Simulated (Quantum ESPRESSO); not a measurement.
Field gradients of KNbSe2 from the PAW reconstruction of the field gradient on a scalar-relativistic PBE ground state (a modified build of Quantum ESPRESSO, JTH datasets), 20 Ha, k-mesh 7×7×2 through Γ:

```yaml
crystal:
  lattice:
    - [3.63703, 0.00000, 0.00000]
    - [-1.81851, 3.14976, 0.00000]
    - [0.00000, 0.00000, 16.36843]
  atoms:
    - { symbol: K, position: [0.00000, 0.00000, 0.50000] }
    - { symbol: K, position: [0.00000, 0.00000, 0.00000] }
    - { symbol: Nb, position: [0.00000, 0.00000, 0.75000] }
    - { symbol: Nb, position: [0.00000, 0.00000, 0.25000] }
    - { symbol: Se, position: [0.66667, 0.33333, 0.65044] }
    - { symbol: Se, position: [0.33333, 0.66667, 0.34956] }
    - { symbol: Se, position: [0.33333, 0.66667, 0.15044] }
    - { symbol: Se, position: [0.66667, 0.33333, 0.84956] }
```
The cell comes from the Materials Project (a computed structure). It is KNbSe2 in P6₃/mmc; whether this form has been observed was not checked. Stability against distortions was not tested. Forces on the atoms reach 0.11 eV/Å at this level. The run has no spin polarisation.

Vzz is the sum of three terms, each taken along its main axis: the smooth valence density, the ions (nucleus and frozen core) with the augmentation charges of all other spheres, and the all-electron minus smooth density in the atom's own sphere. The split hangs on the datasets.  Cores are frozen. Against all-electron runs on small test molecules, this scheme's |Vzz| missed by +10 % on K. Nb, Se had no test against all-electron runs.

```json
[
 {"site": "K (atoms 1, 2)", "smooth valence density": "-0.146", "ions and other spheres": "0.115", "own sphere": "?", "Vzz (a.u.)": "?"},
 {"site": "Nb (atoms 3, 4)", "smooth valence density": "0.145", "ions and other spheres": "-0.142", "own sphere": "?", "Vzz (a.u.)": "?"},
 {"site": "Se (atoms 5, 6, 7, 8)", "smooth valence density": "-0.039", "ions and other spheres": "0.030", "own sphere": "?", "Vzz (a.u.)": "?"}
]
```

**Question.** Fill in the missing entries.

**Answer.** 
- K (atoms 1, 2), own sphere: -0.358
- K (atoms 1, 2), Vzz (a.u.): -0.389
- Nb (atoms 3, 4), own sphere: -0.452
- Nb (atoms 3, 4), Vzz (a.u.): -0.448
- Se (atoms 5, 6, 7, 8), own sphere: -0.329
- Se (atoms 5, 6, 7, 8), Vzz (a.u.): -0.339
